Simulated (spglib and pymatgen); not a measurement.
```cif
data_Bi4K4Pb4
_chemical_formula_sum 'K4 Bi4 Pb4'
_space_group_name_H-M_alt 'Imm2'
_space_group_IT_number 44
_space_group_name_Hall 'I 2 -2'
_cell_length_a 6.62382
_cell_length_b 6.83641
_cell_length_c 9.78922
_cell_angle_alpha 90.000
_cell_angle_beta 90.000
_cell_angle_gamma 90.000
loop_
_atom_site_label
_atom_site_type_symbol
_atom_site_symmetry_multiplicity
_atom_site_Wyckoff_symbol
_atom_site_fract_x
_atom_site_fract_y
_atom_site_fract_z
_atom_site_occupancy
K1 K 2 a 0.00000 0.00000 0.00054 1
K2 K 2 b 0.50000 0.00000 0.25145 1
Bi1 Bi 4 d 0.00000 0.25938 0.36173 1
Pb1 Pb 4 c 0.24200 0.50000 0.13727 1
```

### Question
Decompose the zone-centre vibrations into irreducible representations and say which are IR or Raman active.

### Answer
Point group mm2, 6 atoms in the primitive cell, 18 modes. Γ = 6A1 + 2A2 + 5B1 + 5B2. Acoustic: A1 + B1 + B2. IR active: 5A1 + 4B1 + 4B2. Raman active: 5A1 + 2A2 + 4B1 + 4B2. Silent: none. (Labels as in phonopy's character tables, standard setting.)

Coordinates from mp-1223510 of the Materials Project (computed, not measured). Analysis: spglib and pymatgen, 0.01 Å.
